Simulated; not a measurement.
## By hand: energy of one form of TaAgO3 over another

Consider the energy of one form of TaAgO3 over another. The value is E(A) − E(B), in meV per atom.

A: TaAgO3 (cubic perovskite, Pm-3m), 5 atoms in the cell; this is a cell whose start was taken from, or built on, an entry of a structure database, and that this text hasn't matched to a measured one.
```xyz
5
Lattice="3.9933 0.0000 0.0000 0.0000 3.9933 0.0000 0.0000 0.0000 3.9933" Properties=species:S:1:pos:R:3 pbc="T T T"
Ta     0.0000     0.0000     0.0000
Ag     1.9966     1.9966     1.9966
O      0.0000     0.0000     1.9966
O      1.9966     0.0000     0.0000
O      0.0000     1.9966     0.0000
```

B: TaAgO3 (R3c), 10 atoms in the cell; this is a cell whose start was taken from, or built on, an entry of a structure database, and that this text hasn't matched to a measured one.
```
AgTaO3
1.0
   -2.78406     4.82213     0.00000
   -5.56812     0.00000     0.00000
   -2.78406     1.60738     4.64200
Ta O Ag
2 6 2
Cartesian
 -2.78406   1.60738   4.69127
 -5.56812   3.21475   2.37027
 -5.24858   1.61094   1.12887
 -7.11683   3.73993   1.12887
 -4.33895   4.29339   1.12887
 -4.01323   2.68601   3.44988
 -5.88766   4.82570   3.44988
 -6.80347   2.13256   3.44988
 -2.78406   1.60738   1.17547
 -8.35218   4.82213   3.49647
```

The program with PAW potentials; structures come from PBE relaxations, nuclei static, no net charge. The program runs with its default PAW set. Other levels take these structures. The lattices are those relaxed with PBE, so at other levels the solids can be strained. A dispersion term (D3(BJ), or D4 for r2SCAN) was computed beside these levels and is taken off wherever the name lacks it. The PAW files were made for PBE and serve at the other functionals too. Space groups of crystals are read within 0.01 Å. Spin-orbit coupling is left out.

Total energies of the cells in eV, at zero smearing width. They compare only within one column; the weights balance every element.

```csv
cell,atoms,weight,r2SCAN
A: TaAgO3 (cubic perovskite),5,+2,-19257.25638
B: TaAgO3 (R3c),10,−1,-38514.68240
```

r2SCAN: 2 × (-19257.25638) − (-38514.68240) = 0.170 eV; dividing by 10 atoms gives 17 meV/atom.

What follows from the r2SCAN value: Against the thermal energy at 300 K, k_BT = 25.9 meV, the difference of 17.0 meV per atom is 0.66 k_BT. To turn the order at 1000 K, where k_BT = 86.2 meV, the higher one would need 0.20 k_B per atom more entropy.
